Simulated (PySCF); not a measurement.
B(H)(OMe)(NH2) (CH₆BNO), SMILES O(C)BN. Coordinates come from a B3LYP-D3(BJ)/def2-SVP optimisation. Other conformers were not sampled.

Method: B3LYP-D3(BJ)/def2-SVP run with PySCF.

Harmonic wavenumbers (cm⁻¹): 135, 244, 251, 446, 529, 590, 859, 910, 981, 1133, 1175, 1187, 1242, 1404, 1476, 1476, 1502, 1599, 2605, 2983, 3047, 3110, 3604, 3704. Rotational constants (GHz): 17.71, 5.832, 4.514; symmetry number 1.

**Question.** Work out the zero-point energy and the ideal-gas rigid-rotor harmonic-oscillator thermochemistry at 298.15 K and 1 atm.

**Answer.** ZPE = ½ Σ hcν = ½ × 36192 cm⁻¹ = 51.74 kcal/mol. H − E(el) = 55.70 kcal/mol. Entropy in cal/(mol K): translation 38.14, rotation 24.05, vibration 8.88, total 71.07. G − E(el) = 34.51 kcal/mol. Cp = 19.72 cal/(mol K). Modes under 150 cm⁻¹ make the vibrational entropy uncertain.
